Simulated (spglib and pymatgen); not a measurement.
```cif
data_B2Ru3Sm
_chemical_formula_sum 'Sm1 B2 Ru3'
_space_group_name_H-M_alt 'P6/mmm'
_space_group_IT_number 191
_space_group_name_Hall '-P 6 2'
_cell_length_a 5.51437
_cell_length_b 5.51437
_cell_length_c 3.02746
_cell_angle_alpha 90.000
_cell_angle_beta 90.000
_cell_angle_gamma 120.000
loop_
_atom_site_label
_atom_site_type_symbol
_atom_site_symmetry_multiplicity
_atom_site_Wyckoff_symbol
_atom_site_fract_x
_atom_site_fract_y
_atom_site_fract_z
_atom_site_occupancy
Sm1 Sm 1 a 0.00000 0.00000 0.00000 1
B1 B 2 c 0.33333 0.66667 0.00000 1
Ru1 Ru 3 g 0.50000 0.50000 0.50000 1
```

Question: Describe the stacking of atomic layers parallel to (001) and the surface mesh of an ideal cut.

Answer: Surface mesh 5.514 Å × 5.514 Å, angle 120.0°, area 26.33 Å². The stacking repeats (up to a lateral shift) every 3.027 Å. Layers (atoms within 0.1 Å grouped), per mesh:

```json
[
 {"layer": "1", "height (Å)": "0.00", "atoms": "Ru3", "gap to next (Å)": "1.51"},
 {"layer": "2", "height (Å)": "1.51", "atoms": "B2 Sm", "gap to next (Å)": "1.51"}
]
```

Coordinates from mp-3467 of the Materials Project (computed, not measured). Analysis: spglib and pymatgen, 0.01 Å.
